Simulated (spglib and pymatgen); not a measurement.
PdPtF₆ in R-3

Space group R-3, hexagonal axes (No. 148); a = b = 5.038 Å, c = 14.243 Å, α = β = 90.00°, γ = 120.00°

```
atom  site  symmetry       x       y       z
----  ----  --------  ------  ------  ------
Pd      3a       -3.  0.0000  0.0000  0.0000
Pt      3b       -3.  0.0000  0.0000  0.5000
F      18f         1  0.0116  0.3566  0.0868
```

Task: Expand the sites to the full conventional cell.

Result: 24 atoms, in fractional coordinates:

```
atom       x       y       z
----  ------  ------  ------
Pd    0.0000  0.0000  0.0000
Pd    0.3333  0.6667  0.6667
Pd    0.6667  0.3333  0.3333
Pt    0.0000  0.0000  0.5000
Pt    0.3333  0.6667  0.1667
Pt    0.6667  0.3333  0.8333
F     0.0116  0.3566  0.0868
F     0.0117  0.3217  0.4201
F     0.0233  0.6783  0.2465
F     0.3101  0.9883  0.4201
F     0.3217  0.3101  0.5799
F     0.3217  0.3449  0.2465
F     0.3449  0.0233  0.7535
F     0.3450  0.9884  0.0868
F     0.3566  0.3450  0.9132
F     0.6434  0.6550  0.0868
F     0.6550  0.0116  0.9132
F     0.6551  0.9767  0.2465
F     0.6783  0.6551  0.7535
F     0.6783  0.6899  0.4201
F     0.6899  0.0117  0.5799
F     0.9767  0.3217  0.7535
F     0.9883  0.6783  0.5799
F     0.9884  0.6434  0.9132
```

Structure: Materials Project mp-8547, relaxed with DFT. (spglib and pymatgen; tolerance 0.01 Å.)
